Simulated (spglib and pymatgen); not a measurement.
La₄MgIr: one structure

```cif
data_Ir16La64Mg16
_chemical_formula_sum 'La64 Mg16 Ir16'
_space_group_name_H-M_alt 'F-43m'
_space_group_IT_number 216
_space_group_name_Hall 'F -4 2 3'
_cell_length_a 14.41525
_cell_length_b 14.41525
_cell_length_c 14.41525
_cell_angle_alpha 90.000
_cell_angle_beta 90.000
_cell_angle_gamma 90.000
loop_
_atom_site_label
_atom_site_type_symbol
_atom_site_symmetry_multiplicity
_atom_site_Wyckoff_symbol
_atom_site_fract_x
_atom_site_fract_y
_atom_site_fract_z
_atom_site_occupancy
La1 La 24 g 0.25000 0.25000 0.55986 1
La2 La 24 f 0.00000 0.00000 0.31162 1
La3 La 16 e 0.15519 0.15519 0.15519 1
Mg1 Mg 16 e 0.92203 0.92203 0.92203 1
Ir1 Ir 16 e 0.35911 0.35911 0.35911 1
```

Problem. List the strongest reflections for Cu Kα radiation (λ = 1.54184 Å).

Solution. Simulated powder pattern, Cu Kα, λ = 1.54184 Å (kinematic, ideal powder, no thermal factors, no anomalous dispersion; the 30 strongest lines at most, above 1 %, up to 2θ = 90°):

```json
[
 {"2θ (°)": "10.63", "d (Å)": "8.323", "I/Imax (%)": "46", "hkl": "(111)"},
 {"2θ (°)": "12.28", "d (Å)": "7.208", "I/Imax (%)": "9.1", "hkl": "(200)"},
 {"2θ (°)": "20.43", "d (Å)": "4.346", "I/Imax (%)": "11", "hkl": "(311)"},
 {"2θ (°)": "21.35", "d (Å)": "4.161", "I/Imax (%)": "5.2", "hkl": "(222)"},
 {"2θ (°)": "26.96", "d (Å)": "3.307", "I/Imax (%)": "24", "hkl": "(331)"},
 {"2θ (°)": "27.67", "d (Å)": "3.223", "I/Imax (%)": "4.5", "hkl": "(420)"},
 {"2θ (°)": "30.38", "d (Å)": "2.943", "I/Imax (%)": "39", "hkl": "(422)"},
 {"2θ (°)": "32.27", "d (Å)": "2.774", "I/Imax (%)": "100", "hkl": "(511)+(333)"},
 {"2θ (°)": "35.22", "d (Å)": "2.548", "I/Imax (%)": "43", "hkl": "(440)"},
 {"2θ (°)": "36.89", "d (Å)": "2.437", "I/Imax (%)": "10", "hkl": "(531)"},
 {"2θ (°)": "37.43", "d (Å)": "2.403", "I/Imax (%)": "7.3", "hkl": "(600)+(442)"},
 {"2θ (°)": "41.06", "d (Å)": "2.198", "I/Imax (%)": "5.9", "hkl": "(533)"},
 {"2θ (°)": "41.56", "d (Å)": "2.173", "I/Imax (%)": "4.0", "hkl": "(622)"},
 {"2θ (°)": "43.49", "d (Å)": "2.081", "I/Imax (%)": "4.1", "hkl": "(444)"},
 {"2θ (°)": "44.91", "d (Å)": "2.019", "I/Imax (%)": "12", "hkl": "(551)+(711)"},
 {"2θ (°)": "45.37", "d (Å)": "1.999", "I/Imax (%)": "9.2", "hkl": "(640)"},
 {"2θ (°)": "48.51", "d (Å)": "1.877", "I/Imax (%)": "16", "hkl": "(731)+(553)"},
 {"2θ (°)": "51.92", "d (Å)": "1.761", "I/Imax (%)": "6.3", "hkl": "(733)"},
 {"2θ (°)": "52.34", "d (Å)": "1.748", "I/Imax (%)": "4.6", "hkl": "(644)+(820)"},
 {"2θ (°)": "53.97", "d (Å)": "1.699", "I/Imax (%)": "40", "hkl": "(660)+(822)"},
 {"2θ (°)": "55.18", "d (Å)": "1.665", "I/Imax (%)": "15", "hkl": "(555)+(751)"},
 {"2θ (°)": "64.30", "d (Å)": "1.449", "I/Imax (%)": "9.0", "hkl": "(933)+(755)"},
 {"2θ (°)": "66.10", "d (Å)": "1.414", "I/Imax (%)": "9.6", "hkl": "(862)+(10 2 0)"},
 {"2θ (°)": "67.17", "d (Å)": "1.394", "I/Imax (%)": "19", "hkl": "(951)+(773)"},
 {"2θ (°)": "70.34", "d (Å)": "1.338", "I/Imax (%)": "5.4", "hkl": "(10 4 0)+(864)"},
 {"2θ (°)": "75.48", "d (Å)": "1.259", "I/Imax (%)": "4.3", "hkl": "(955)+(11 3 1)"},
 {"2θ (°)": "78.18", "d (Å)": "1.223", "I/Imax (%)": "7.2", "hkl": "(973)+(11 3 3)"},
 {"2θ (°)": "79.85", "d (Å)": "1.201", "I/Imax (%)": "8.3", "hkl": "(884)+(12 0 0)"},
 {"2θ (°)": "80.84", "d (Å)": "1.189", "I/Imax (%)": "14", "hkl": "(11 5 1)+(777)"},
 {"2θ (°)": "82.50", "d (Å)": "1.169", "I/Imax (%)": "17", "hkl": "(10 6 4)+(12 2 2)"}
]
```

The structure is the DFT-relaxed one (GGA, GGA+U or r2SCAN) of Materials Project entry mp-570078. (spglib and pymatgen; tolerance 0.01 Å.)
